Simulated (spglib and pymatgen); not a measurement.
# VH₂ in Fm-3m

Space group Fm-3m (No. 225); a = b = c = 4.1952 Å, α = β = γ = 90.00°

```csv
atom,site,symmetry,x,y,z
V,4a,m-3m,0.0000,0.0000,0.0000
H,8c,-43m,0.2500,0.2500,0.2500
```

Question: List all atoms of the conventional cell.

Answer: 12 atoms, in fractional coordinates:

```
atom       x       y       z
----  ------  ------  ------
V     0.0000  0.0000  0.0000
V     0.0000  0.5000  0.5000
V     0.5000  0.0000  0.5000
V     0.5000  0.5000  0.0000
H     0.2500  0.2500  0.2500
H     0.2500  0.2500  0.7500
H     0.2500  0.7500  0.2500
H     0.2500  0.7500  0.7500
H     0.7500  0.2500  0.2500
H     0.7500  0.2500  0.7500
H     0.7500  0.7500  0.2500
H     0.7500  0.7500  0.7500
```

Coordinates from mp-24728 of the Materials Project (computed, not measured). Analysis: spglib and pymatgen, 0.01 Å.
